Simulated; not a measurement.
The program is run on a (100) slab of TlBi (parent structure as set up here; 8 atoms in the cell), and the run fails. The aim is a self-consistent single point with DFT, PBE, plane waves, default PAW files.

Input as run:

Input for the program:
```yaml
# BiTl
crystal:
  lattice:
    - [4.806340, 0.000000, 0.000000]
    - [0.000000, 5.677819, 0.000000]
    - [0.000000, 0.000000, 22.448800]
  atoms:
    - { symbol: Tl, position: [0.250000, 0.127700, 0.267275] }
    - { symbol: Tl, position: [0.750000, 0.627700, 0.424807] }
    - { symbol: Tl, position: [0.750000, 0.872300, 0.732725] }
    - { symbol: Tl, position: [0.250000, 0.372300, 0.575198] }
    - { symbol: Bi, position: [0.250000, 0.502300, 0.715236] }
    - { symbol: Bi, position: [0.750000, 0.002300, 0.592686] }
    - { symbol: Bi, position: [0.750000, 0.497700, 0.284768] }
    - { symbol: Bi, position: [0.250000, 0.997700, 0.407318] }
hamiltonian:
  xc: pbe
  pseudopotentials: { kind: paw }
scf:
  occupations: { method: fermi_dirac, width: 0.1 eV }
output:
  forces: true
  eigenvalues: true
  stress: true
```

The program printed (abridged):

```
Error: YAML parse error: missing field `kpoints`
```

Task: Read the log: what does the program object to, and what is the fix?

Result: The fault is no k-points given. The sampling of the Brillouin zone has to be given; no usable mesh follows from the cell alone here. To fix it, add the k-points. The program stopped before any SCF iteration.

The sound input it was made from differs as follows (other fixes are possible):
```diff
+kpoints:
+  mp_grid: { grid: [5, 4, 1] }
```

With that input, the run converged in 8 iterations: free energy E − TS (on the zero of these files) -95358.3427 eV; Fermi level (on the code's own zero) 1.60 eV; pressure averaged over the cell with its vacuum -1.61 GPa; largest force (vector length) 0.320 eV/Å (DFT, PBE, plane waves, default PAW files).

On the sound input: the starting cell was generated: these elements placed on a structure prototype, without a prior relaxation; it need not be a known phase or ordering of this composition. The slab is cut from that crystal, and its faces are unrelaxed.
